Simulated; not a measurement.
# KScS2: optical spectrum from first principles

What colour and refractive index does KScS2 have at this level of theory?

Main program and level: unnamed code; DFT, PBE, plane-wave PAW, default files, scalar-relativistic, independent-particle optical response without local fields.

## (1) The structure

Symmetry: R-3m, No. 166, trigonal system. The conventional cell has a = 3.811 Å, b = 3.811 Å, c = 21.719 Å, α = 90.00°, β = 90.00°, γ = 120.00°. Nearest to Sc lie 6 S at 2.61 Å. K has 6 S at 3.13 Å nearest. S has 3 Sc at 2.61 Å and 3 K at 3.13 Å nearest. Farther neighbours and most contacts between anions are not listed.

## (2) Ground state and bands

First the ground state: is it a metal or has it a gap?

This step: DFT, PBE, plane-wave PAW, default files, scalar-relativistic, ground state.

Input file input.yaml:

```yaml
crystal:
  lattice:
    - [1.9053, 1.1000254679, 7.2396666667]
    - [-1.9053, 1.1000254679, 7.2396666667]
    - [0.0, -2.2000509358, 7.2396666667]
  atoms:
    - { symbol: Sc, position: [0.5, 0.5, 0.5] }
    - { symbol: K, position: [0.0, 0.0, 0.0] }
    - { symbol: S, position: [0.76887, 0.76887, 0.76887] }
    - { symbol: S, position: [0.23113, 0.23113, 0.23113] }
kpoints:
  mp_grid: { grid: [7, 7, 7] }
  band_path:
    path:
      - [[0.0, 0.0, 0.0], [0.5, 0.0, 0.0], [0.5, 0.18205803, -0.18205803]]
      - [[0.81794197, 0.5, 0.18205803], [0.5, 0.5, 0.5], [0.0, 0.0, 0.0], [0.34102901, 0.0, -0.34102901]]
      - [[0.65897099, 0.34102901, 0.0], [0.5, 0.5, 0.0], [0.65897099, 0.65897099, 0.18205803], [0.5, 0.5, 0.5]]
      - [[0.5, 0.0, 0.0], [0.81794197, 0.34102901, 0.34102901]]
    npoints: 6
scf:
  occupations: { method: fermi_dirac, width: 0.05 }
  n_extra_bands: 8
hamiltonian:
  xc: pbe
  pseudopotentials: { kind: paw }
output:
  forces: true
  stress: true
  populations: true
  write_bands: true
  write_density: true
  write_potential: true
  elf: true
  volumetric_format: npy
```

On the command line:

```console
$ dft run input.yaml --threads 4 --pin off --max-ram 8192MiB --backend cpu --events-out ev --progress --plain --runs-dir out
```

Numbers of over 12 decimals in the logs are rounded to 6 here.

The program printed:

```text
basis.fft_grid_basis auto: the FFT boxes are laid along the combinations [[1, -1, 0], [0, 1, 0], [0, -1, 1]] of the cell's own vectors, 3.811, 7.567 and 3.811 Å long. The dense box has 27×54×27 points. Along the cell's own vectors, as sized, it would have 54×54×54, 4.00 times as many. Of the 12 symmetry operations that the crystal satisfies within crystal.symmetry.tolerance (time reversal apart; of a slab, those that [...]
scf.n_extra_bands = 8 over 16 filled bands (N_el = 32.0): the run solves 24 bands
Engine: dft, aarch64-unknown-linux-gnu
Pseudopotentials: kind: paw
Pseudopotential: Sc, paw, valence charge 11, recommended cutoff 420 eV (normal), Sc.paw
Pseudopotential: K, paw, valence charge 9, recommended cutoff 420 eV (normal), K.paw
Pseudopotential: S, paw, valence charge 6, recommended cutoff 420 eV (normal), S.paw
Functional definition: PBE
  parameter kappa = 0.804
  parameter beta = 0.066725
  exchange = pbe_x(kappa = kappa, mu = beta*pi^2/3)
  correlation = pbe_c(beta = beta)
Crystal: 4 atoms, lattice volume = 91.041 Å³
Basis set: ecut = 420 eV, 1777 PW (Γ), FFT grids on a1−a2, a2, −a2+a3, exchange–correlation on 54×108×54 points (8 copies of the dense FFT grid, shifted against one another)
Bands: 24, of which v1, the nominal top of the filled ones, is band 16 counted from 1 (15 counted from 0)
Symmetry: 12 space group operations
Space group: R-3m (ITA 166), of the structure as read, at distance tolerance 4.5e-5 Å
k-points: 44 of 343
Non-local potential: Sc, projectors of the file, l = 0: 3, l = 1: 2, l = 2: 3, l = 3: 1
Non-local potential: K, projectors of the file, l = 0: 3, l = 1: 2, l = 2: 2
Non-local potential: S, projectors of the file, l = 0: 2, l = 1: 2, l = 2: 2
PAW form: soft (Blöchl's): semilocal exchange-correlation on the pseudo side does not see the compensation charge
PAW one-centre angular grid: Sc, 590 points (default); XC on 64 Gauss nodes
PAW one-centre angular grid: K, 110 points (default); XC on 64 Gauss nodes
PAW one-centre angular grid: S, 110 points (default); XC on 64 Gauss nodes
Initial density: superposition of atomic densities (neutral atoms: chi_scale 0, normalization atom), corrected by the library's trained network
Initial wavefunctions: pseudopotential atomic-orbital guess
Functional: x = pbe(κ = 0.804, μ = 0.219515), c = pbe(β = 0.066725)
SCF iter   1: F=—  HF=-5484.800097 eV  |F-HF|=—  |Δ(HF+E_count)|=         —  Δρ=6.97e-4  dr2=5.69e-4  ethr=1.77e-3  ⟨swp⟩=6.4  Hψ=5402  notcnv=0  defer=2
preconditioner: auto → Resta (q_TF=auto, 2.292 Å⁻¹)  ε∞=3.7  [insulator: Δε(μ)=1.766 eV  Ē_g=11.079 eV  σ=0.050 eV  W_gap=1.00  n_scr=22 (ndim 8)  ℏωp=18.3 eV  f_vac=0.023  D(μ)=0.00/eV (n_scr^D=0)  ε∞_Penn≈3.7]
SCF iter   2: F=—  HF=-5484.799554 eV  |F-HF|=—  |Δ(HF+E_count)|=   5.42e-4  Δρ=2.97e-4  dr2=9.18e-5  ethr=1.78e-6  ⟨swp⟩=2.2  Hψ=2068  notcnv=0  defer=13
SCF iter   3: F=—  HF=-5484.799570 eV  |F-HF|=—  |Δ(HF+E_count)|=   1.56e-5  Δρ=1.54e-4  dr2=1.77e-5  ethr=2.87e-7  ⟨swp⟩=2.0  Hψ=1224  notcnv=0  defer=13
SCF iter   4: F=—  HF=-5484.799604 eV  |F-HF|=—  |Δ(HF+E_count)|=   3.41e-5  Δρ=2.56e-5  dr2=5.35e-7  ethr=5.53e-8  ⟨swp⟩=2.2  Hψ=1404  notcnv=0  defer=13
iter 5 did not close the SCF: its close was put off for the readings that it lacked (scf_convergence_deferred on its scf_iter line)
SCF iter   5: F=-5484.799605 eV  HF=-5484.799605 eV  |F-HF|=7.52e-8  |Δ(HF+E_count)|=   9.80e-7  Δρ=5.74e-6  dr2=5.53e-8  ethr=1.67e-9  ⟨swp⟩=2.0  Hψ=1438  notcnv=0  defer=13
SCF iter   6: F=-5484.799605 eV  HF=-5484.799605 eV  |F-HF|=5.76e-9  |Δ(HF+E_count)|=   8.98e-8  Δρ=1.71e-6  dr2=2.83e-9  ethr=1.73e-10  ⟨swp⟩=9.5  Hψ=6271  notcnv=0
SCF 1 converged in 6 iterations: F = -5484.799605 eV  dr2 = 2.83e-9
  greatest PAW one-centre occupation: 0.998 electrons in one spin orbital (limit 2), on the Sc atom at site 0 (counted from 0), in its partial waves of l = 0
NSCF: frozen V_eff on 58 k-points
SCF converged after 6 iterations
Free energy (F): -5484.799605 eV
Harris-Foulkes:  -5484.799605 eV  (|F-HF|=5.76e-9)
Internal energy: -5484.799605 eV  (E = F + TS)
E sigma→0 (E₀):  -5484.799605 eV
Fermi energy:    7.039995 eV
--- Per-component energies (eV) ---
  E_band       = -269.056074
  E_kinetic    = 732.271634
  E_local      = -1757.682019  (includes V_loc(G=0)·N_el)
  E_nonlocal   = 149.005219
  E_hartree    = 616.915974
  E_xc         = -437.122103
  E_vxc        = -473.390983  (∫ρ·V_xc dr)
  E_paw        = -2936.881649  (= ΣΔE_a)
  E_vpaw       = -153.091880  (= ΣTr[D̂ρ^β])
  E_aug_tail   = 0.000010  (compensation charges beyond the density's cutoff)
  E_ewald      = -1851.306671
  E_smearing   = -0.000000  (= −TS)
  E_closure    = -0.000000  (closes the sum)
  Σ components = -5484.799605   (vs F -5484.799605, Δ=0.00e0)
--- Forces (eV/Å), atoms counted from 1 ---
  atom   1  Sc     0.00000000     0.00000000    -0.00000000
  atom   2  K      0.00000000     0.00000000     0.00000000
  atom   3  S      0.00000000    -0.00000000    -0.03082906
  atom   4  S      0.00000000     0.00000000     0.03082906
  max |Σ_I F_I| component: 6.94e-18 eV/Å
--- Stress (GPa, compression-positive) ---
        1.283392       0.000000       0.000000
        0.000000       1.283392       0.000000
        0.000000       0.000000       1.177475
  P = ⅓ Tr σ = 1.2481 GPa (12.481 kbar)
--- Band table (eV; the first three rows and the last of 44) ---
  k-point 0: bands = [... 12 lower, 4.4065, 5.7341, 6.1623, 6.1623, 8.6290, 8.6290, 8.8578, 10.1385, ... 4 higher]
  k-point 1: bands = [... 12 lower, 4.4535, 5.2434, 5.7935, 5.8526, 8.5976, 8.9618, 9.1072, 10.1922, ... 4 higher]
  k-point 2: bands = [... 12 lower, 4.0768, 4.5505, 5.3557, 5.5008, 8.3779, 9.3922, 9.5563, 10.2069, ... 4 higher]
  k-point 43: bands = [... 12 lower, 4.4793, 5.3010, 5.3756, 5.8010, 8.5486, 8.9588, 9.3632, 10.0820, ... 4 higher]
--- Löwdin populations: 4 sites ---
  site symbol       q [e]
     0     Sc     10.1267
     1      K      8.2687
     2      S      6.7274
     3      S      6.7274
  spilling = 0.004679 (of n_electrons = 32.000000)
```

Wall time 2.4 s (4 threads of Arm Neoverse V1, shared host); peak memory 0.44 GiB; 8.9 s of CPU time.

The column dr2 measures how far the density is from self-consistency, as an energy; F and HF (Harris–Foulkes) agree once it is small.

Read-outs, printed or worked out from the files:

```
free energy                  : -5484.7996 eV
Fermi energy                 : 7.040 eV
gap by band count            : 1.782 eV
electrons                    : 32
symmetry operations          : 12
pressure                     : 1.248 GPa
volume                       : 91.04 Å³
gap on the path              : 1.745 eV
least direct gap on the path : 2.467 eV
```

There is a gap, 1.74 eV on the path, so no carriers' term is needed. The cell is left with a pressure of 1.2 GPa and forces up to 0.03 eV/Å, as it stands unrelaxed at this level.

The electronic bands at the labelled points (eV, zero at the Fermi level; v1 is the highest filled band, c1 the lowest empty one):

| point | v4 | v3 | v2 | v1 | c1 | c2 | c3 | c4 |
| --- | --- | --- | --- | --- | --- | --- | --- | --- |
| Γ | -2.63 | -1.31 | -0.88 | -0.88 | 1.59 | 1.59 | 1.82 | 3.10 |
| halfway | -2.77 | -2.51 | -1.57 | -1.42 | 1.40 | 2.27 | 2.42 | 3.10 |
| L | -2.50 | -2.42 | -2.38 | -2.02 | 1.16 | 2.55 | 2.62 | 3.81 |
| halfway | -2.88 | -2.61 | -2.32 | -2.32 | 1.67 | 2.48 | 2.50 | 3.41 |
| B1 | -3.51 | -2.58 | -2.38 | -2.36 | 1.85 | 2.39 | 2.47 | 3.59 |
| jump to B | -3.51 | -2.58 | -2.38 | -2.36 | 1.85 | 2.39 | 2.47 | 3.59 |
| halfway | -2.61 | -2.55 | -1.89 | -1.52 | 1.73 | 1.78 | 2.60 | 3.13 |
| Z | -2.59 | -2.21 | -0.98 | -0.98 | 1.61 | 1.61 | 2.08 | 3.64 |
| halfway | -2.61 | -1.74 | -0.93 | -0.93 | 1.60 | 1.60 | 1.98 | 3.39 |
| Γ | -2.63 | -1.31 | -0.88 | -0.88 | 1.59 | 1.59 | 1.82 | 3.10 |
| halfway | -3.00 | -2.60 | -2.00 | -1.54 | 1.80 | 2.03 | 2.60 | 3.09 |
| X | -3.55 | -2.58 | -2.39 | -2.36 | 1.86 | 2.42 | 2.45 | 3.55 |
| jump to Q | -3.55 | -2.58 | -2.39 | -2.36 | 1.86 | 2.42 | 2.45 | 3.55 |
| halfway | -2.85 | -2.55 | -2.33 | -2.13 | 1.35 | 2.50 | 2.51 | 3.58 |
| F | -2.65 | -2.49 | -1.99 | -1.93 | 0.87 | 2.54 | 2.62 | 3.70 |
| halfway | -2.64 | -2.48 | -2.00 | -1.93 | 0.88 | 2.54 | 2.62 | 3.70 |
| P1 | -2.63 | -2.48 | -2.03 | -1.94 | 0.93 | 2.54 | 2.62 | 3.72 |
| halfway | -2.52 | -2.46 | -1.54 | -1.51 | 1.28 | 2.24 | 2.45 | 2.99 |
| Z | -2.59 | -2.21 | -0.98 | -0.98 | 1.61 | 1.61 | 2.08 | 3.64 |
| jump to L | -2.50 | -2.42 | -2.38 | -2.02 | 1.16 | 2.55 | 2.62 | 3.81 |
| halfway | -2.57 | -2.44 | -2.23 | -1.99 | 1.08 | 2.55 | 2.62 | 3.81 |
| P | -2.63 | -2.48 | -2.03 | -1.94 | 0.93 | 2.54 | 2.62 | 3.72 |

Valence density in the ac plane of the conventional cell at fractional y = 0.000, with atoms of Sc and K and S within 0.2 Å of it. It is the smooth field of the valence electrons, not physical close to the nuclei.

Values in e/Å³, 24 rows by 14 columns, each cell a mean:
```
2.7 2.2 1.2 0.4 0.1 0.1 0.0 0.0 0.0 0.1 0.2 0.7 1.6 2.5
0.1 0.1 0.1 0.1 0.1 0.1 0.2 0.2 0.2 0.1 0.1 0.1 0.1 0.1
0.0 0.0 0.1 0.1 0.2 0.3 0.4 0.4 0.3 0.2 0.2 0.1 0.1 0.0
0.1 0.1 0.1 0.1 0.1 0.2 0.2 0.3 0.2 0.2 0.1 0.1 0.1 0.1
0.7 0.7 0.5 0.3 0.2 0.1 0.1 0.1 0.1 0.2 0.3 0.4 0.6 0.7
0.5 0.9 1.1 0.7 0.3 0.2 0.1 0.1 0.1 0.2 0.5 0.9 1.1 0.7
0.7 0.6 0.4 0.2 0.1 0.1 0.1 0.0 0.1 0.1 0.2 0.3 0.5 0.6
0.1 0.1 0.0 0.0 0.1 0.1 0.2 0.2 0.1 0.1 0.1 0.0 0.0 0.1
0.0 0.0 0.0 0.0 0.1 0.1 0.1 0.2 0.1 0.1 0.0 0.0 0.0 0.0
0.0 0.0 0.0 0.1 0.1 0.1 0.2 0.2 0.2 0.1 0.1 0.1 0.0 0.0
0.2 0.2 0.1 0.2 0.2 0.3 0.3 0.3 0.3 0.2 0.2 0.1 0.1 0.2
5.1 4.1 2.0 0.5 0.2 0.2 0.2 0.2 0.2 0.2 0.2 1.0 2.8 4.7
3.9 3.0 1.4 0.4 0.2 0.2 0.2 0.2 0.2 0.2 0.2 0.7 2.0 3.5
0.1 0.1 0.1 0.1 0.2 0.3 0.3 0.3 0.3 0.2 0.2 0.1 0.1 0.1
0.0 0.0 0.0 0.1 0.1 0.1 0.1 0.1 0.1 0.1 0.1 0.0 0.0 0.0
0.0 0.0 0.0 0.0 0.1 0.1 0.2 0.2 0.1 0.1 0.0 0.0 0.0 0.0
0.1 0.1 0.1 0.1 0.1 0.1 0.1 0.1 0.1 0.1 0.1 0.1 0.1 0.1
0.8 0.7 0.6 0.3 0.2 0.1 0.1 0.0 0.1 0.1 0.2 0.4 0.7 0.8
0.5 0.9 1.0 0.7 0.3 0.2 0.1 0.1 0.1 0.2 0.5 0.9 1.1 0.7
0.6 0.5 0.4 0.3 0.2 0.1 0.1 0.1 0.1 0.2 0.2 0.3 0.4 0.5
0.1 0.1 0.1 0.1 0.1 0.2 0.3 0.3 0.3 0.2 0.1 0.1 0.1 0.1
0.0 0.0 0.1 0.1 0.2 0.3 0.4 0.4 0.3 0.2 0.1 0.1 0.1 0.0
0.2 0.2 0.1 0.1 0.1 0.1 0.1 0.1 0.1 0.1 0.1 0.1 0.1 0.2
3.3 2.8 1.7 0.6 0.2 0.1 0.0 0.0 0.0 0.1 0.3 1.0 2.2 3.1
```

Electrostatic potential energy in the ac plane of the conventional cell at fractional y = 0.000, with atoms of Sc and K and S within 0.2 Å of it. With pseudopotentials it is smooth inside the atoms' cores, unlike the true potential.

Ten even steps from '_' (-29 eV) to '@' (11 eV), each cell a mean:
```
..::==##%%@@@@@@@@@@%%**--..
@@@@@@@@@@@@@@@@@@@@@@@@@@@@
@@@@@@@@@@@@%%%%@@@@@@@@@@@@
@@@@@@@@%%%%%%##%%%%@@@@@@@@
++++##%%%%%%%%%%%%%%@@%%**++
..__..**@@@@@@@@@@@@%%==____
****%%@@@@@@@@@@@@@@@@%%##**
@@@@@@@@@@%%%%%%%%%%@@@@@@@@
@@@@@@@@@@%%%%%%%%@@@@@@@@@@
@@@@@@@@@@@@@@@@@@@@@@@@@@@@
##%%%%@@@@@@@@@@@@@@@@@@%%%%
____::++%%@@@@@@@@%%##==..__
....--**%%@@@@@@@@%%##++::..
%%%%@@@@@@@@@@@@@@@@@@@@@@%%
@@@@@@@@@@@@@@@@@@@@@@@@@@@@
@@@@@@@@@@%%%%%%%%%%@@@@@@@@
@@@@@@@@@@%%%%%%%%@@@@@@@@@@
====**%%@@@@@@@@@@@@@@%%**==
..__..**@@@@@@@@@@@@%%==____
**##%%@@%%%%%%##%%%%@@%%%%##
@@@@@@@@@@%%%%%%%%%%@@@@@@@@
@@@@@@@@@@@@@@%%@@@@@@@@@@@@
%%%%@@@@@@@@@@@@@@@@@@@@%%%%
____::**%%@@@@@@@@@@%%++..__
```

(Continued in part 2 of 2.)

[Logs are printed without paths, hosts, clocks, repeated set-up lines and the standing remarks that a program may print on its own settings, such as how far it seeks lower states.]

[Hosts, paths, dates, database ids (printed as entryN), source tags and the programs' standing remarks are cut or masked in the printed files.]
